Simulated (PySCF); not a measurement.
Gas-phase reaction: 3 C₄H₂ + 5 H₂ ⇌ 4 C₃H₄ (allene)

Energies from PySCF, thermal terms from the rigid-rotor harmonic-oscillator model, ideal gas at 1 bar. The comparison is the NASA 1993 polynomial table, which mixes measured and estimated data. After a fit of one offset per element over all species, the range-separated, M06-2X, PBE0/def2-QZVP and CCSD(T)/def2-TZVPP enthalpies, where run, lie to one side of the table for C₄H₂ (+23 kJ/mol): a fault of the table's entry, another state or a shared error of the levels is possible; this was not checked at source. † marks an energy on the PBE0/def2-TZVP geometry and frequencies. CCSD(T) freezes the core. All species are closed-shell singlets. CCSD(T) isn't extrapolated to the basis-set limit. The table's entry may be an old estimate for C₄H₂ (not checked at source).

PBE0/def2-SVP† gives ΔH°(298 K) = -785.8 kJ.

Q: What does CCSD(T)/def2-SVP† give, and where does the table lie?

A: CCSD(T)/def2-SVP†: -651.4 kJ. Table: -586.3 kJ.
